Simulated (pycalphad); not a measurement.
**Phase fractions of Mg-1.83Cu-0.26Al (at.%)**

All values are pycalphad results on the COST 507 light-alloy database (1999) (1 atm), not direct measurements. The database dates from 1999; later assessments differ in places, in temperatures and in the compounds included. Phase fractions are per mole of atoms. Diffusion is slow at the low end, where real alloys seldom reach equilibrium.

```csv
T (K),liquid,hcp,CUMG2,LAVES_C15
910,1.000,-,-,-
870,0.314,0.686,-,-
830,0.183,0.817,-,-
790,0.133,0.867,-,-
750,-,0.950,0.040,0.010
710,-,0.950,0.039,0.011
670,-,0.950,0.039,0.011
630,-,0.950,0.039,0.012
590,-,0.950,0.038,0.012
550,-,0.950,0.038,0.012
510,-,0.950,0.038,0.012
470,-,0.950,0.038,0.012
430,-,0.949,0.039,0.012
390,-,0.949,0.039,0.012
350,-,0.949,0.039,0.012
```

Database names, with the compositions (at.%) that they take in these runs: CUMG2: Mg 67 Cu 33; LAVES_C15: Cu 45-47 Mg 33 Al 19-22.
